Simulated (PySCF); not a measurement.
Gas-phase reaction: Si2O2 ⇌ 2 SiO

Method: PySCF energies plus ideal-gas RRHO corrections (1 bar). † marks an energy on the PBE0/def2-TZVP geometry and frequencies; other levels use their own. CCSD(T) freezes the core. 6-31G* has spherical d functions here. All species are closed-shell singlets. B3LYP is the form with VWN-RPA correlation. Si2O2: computed as isolated molecules; such fragments, hydroxides, amides, oligomers or adducts are transient or little studied in the gas. CCSD(T) isn't extrapolated to the basis-set limit; its ΔH°(298 K) is 178.3 kJ in def2-SVP and 221.0 kJ in def2-TZVPP. The harmonic model lacks anharmonicity and excited electronic states, which grow with temperature; levels with a mode under 35 cm⁻¹ are left out. Warning, large T1 diagnostic: SiO (CCSD(T)/def2-TZVPP†).

ΔH° and ΔS° at 298 K: B3LYP/def2-TZVP† 210 kJ, 152 J/K; BLYP/def2-TZVP† 173 kJ, 152 J/K; CCSD(T)/def2-TZVPP† 221 kJ, 152 J/K; HF/6-31G* 248 kJ, 155 J/K.

Problem. With the heat capacities included, give log10 K (1 bar) at 600, 1000, 1400, 1600, 2000 K from B3LYP/def2-TZVP†, BLYP/def2-TZVP†, CCSD(T)/def2-TZVPP†, HF/6-31G*.

Solution. 
```tsv
T (K)	B3LYP/def2-TZVP†	BLYP/def2-TZVP†	CCSD(T)/def2-TZVPP†	HF/6-31G*
600	-10.3	-7.1	-11.3	-13.5
1000	-3.1	-1.2	-3.7	-5.0
1400	-0.1	1.3	-0.5	-1.4
1600	0.8	2.1	0.5	-0.3
2000	2.1	3.1	1.9	1.3
```
